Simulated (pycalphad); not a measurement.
Source of the numbers: pycalphad with the COST 507 light-alloy database (1999); pressure 1 atm. The database dates from 1999; later assessments differ in places, in temperatures and in the compounds included.

Molar enthalpy of Zn-43.57Sn (wt.%) in equilibrium (SER reference):

| T (°C) | H (kJ/mol) | phases |
|---|---|---|
| 577 | 26.01 | liquid |
| 537 | 24.86 | liquid |
| 497 | 23.71 | liquid |
| 457 | 22.57 | liquid |
| 417 | 21.42 | liquid |
| 397 | 20.85 | liquid |
| 377 | 20.29 | liquid |
| 337 | 15.07 | liquid + hcp (Zn) |
| 297 | 12.15 | hcp (Zn) + liquid |
| 257 | 10.05 | hcp (Zn) + liquid |
| 217 | 8.30 | hcp (Zn) + liquid |
| 197 | 4.65 | hcp (Zn) + bct (Sn) |
| 177 | 4.08 | hcp (Zn) + bct (Sn) |
| 137 | 2.98 | hcp (Zn) + bct (Sn) |
| 97 | 1.90 | hcp (Zn) + bct (Sn) |
| 57 | 0.84 | hcp (Zn) + bct (Sn) |

Cooling from 377 °C to 197 °C, across the freezing range, releases 15.6 kJ/mol, or 192 J/g. The slope is 28 J/(mol K) in the liquid and 28 J/(mol K) just below the solidus, where it includes any heat of precipitation. Liquidus 365 °C, solidus 199 °C. Changes were sought between steps of 20 K, so a narrower field can be missed.
